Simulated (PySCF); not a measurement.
## From computed data to an observable: refractive index and permittivity of the vapour

B(H)(Br)(Et) (C2H6BBr), SMILES B(Br)CC.

Geometry: PBE0-D3(BJ)/def2-SVP. One conformer was computed; it need not be the lowest.

PBE/def2-TZVP run with PySCF gives a mean static polarisability of 61.1 bohr³ and a dipole moment of 1.35 D. Take an ideal gas at 298.15 K and 1 bar, whether or not the substance is that volatile.

**Question.** Work out n − 1 in the optical limit and the static ε − 1.

**Answer.** 
Polarisability volume α' = 61.1 × 0.148185 = 9.05 Å³. Number density N = p/kT = 2.43e-5 Å⁻³.
Dilute limit of Lorentz–Lorenz: n − 1 = 2π N α' = 0.0014.
Orientation term of Debye: μ²/(3kT) = 8.098 Å³ × μ²(D²) = 14.76 Å³.
ε − 1 = 4π N (α' + μ²/3kT) = 0.0073. Orientation of the dipole supplies 62 % of the static response; it can't follow optical fields. Vibrational polarisation and dispersion are left out.
